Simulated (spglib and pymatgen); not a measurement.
# Sr2SnSe3F2 in Pnma

Space group Pnma (No. 62); a = 6.1984 Å, b = 19.7356 Å, c = 6.1925 Å, α = 90.00°, β = 90.00°, γ = 90.00°

```
atom  site  symmetry       x       y       z
----  ----  --------  ------  ------  ------
Sr      8d         1  0.2458  0.5695  0.4953
Sn      4c       .m.  0.1461  0.2500  0.5804
Se      8d         1  0.2572  0.1306  0.4874
Se      4c       .m.  0.2335  0.2500  0.9928
F       8d         1  0.4987  0.0007  0.2533
```

Task: What layers does a cut along (100) meet, and what is the surface unit cell?

Result: Surface mesh 6.192 Å × 19.736 Å, angle 90.0°, area 122.21 Å². The stacking repeats (up to a lateral shift) every 6.198 Å. Layers (atoms within 0.1 Å grouped), per mesh:

```
layer  height (Å)    atoms  gap to next (Å)
-----  ----------  -------  ---------------
1            0.01       F4             0.91
2            0.91       Sn             0.64
3            1.56  Se6 Sr4             0.64
4            2.20       Sn             0.91
5            3.11       F4             0.91
6            4.01       Sn             0.64
7            4.66  Se6 Sr4             0.64
8            5.30       Sn             0.91
```

The structure is the DFT-relaxed one (GGA, GGA+U or r2SCAN) of Materials Project entry mp-17057. By spglib and pymatgen, symprec 0.01 Å.
